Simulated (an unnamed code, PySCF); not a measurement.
Some isomers of C$_{3}$H$_{5}$O, charge -1, singlet:

A. C[CH-]C=O
B. C=CC[O-]
C. [CH-]=CCO
D. C=C[CH-]O

Quantity: relative energy (0 K, with B3LYP-D3(BJ) harmonic zero-point energies from PySCF), kcal/mol. Structures are relaxed separately at B3LYP-D3(BJ)/def2-TZVP in the unnamed code, one conformer each, not searched for the lowest. Cores are frozen in the correlated levels unless marked. Spin-orbit coupling is left out. No relativistic terms. CBS marks a two-point X^-3 extrapolation of the correlation energy; Hartree-Fock from the larger set. The bracket is a focal-point correction in the basis named. Anions need diffuse functions, which plain sets lack and def2-D sets hold few of. Values are relative to the lowest entry of each level; other isomers of the formula, not listed, may lie lower.

Q: Rank them by relative energy at RI-MP2/CBS(aug-cc-pVTZ,aug-cc-pVQZ)+[CCSD(T)-MP2]/aug-cc-pVTZ (unnamed code), lowest first.

A: A (0.0 kcal/mol), B (23.6 kcal/mol), D (39.4 kcal/mol), C (45.3 kcal/mol)
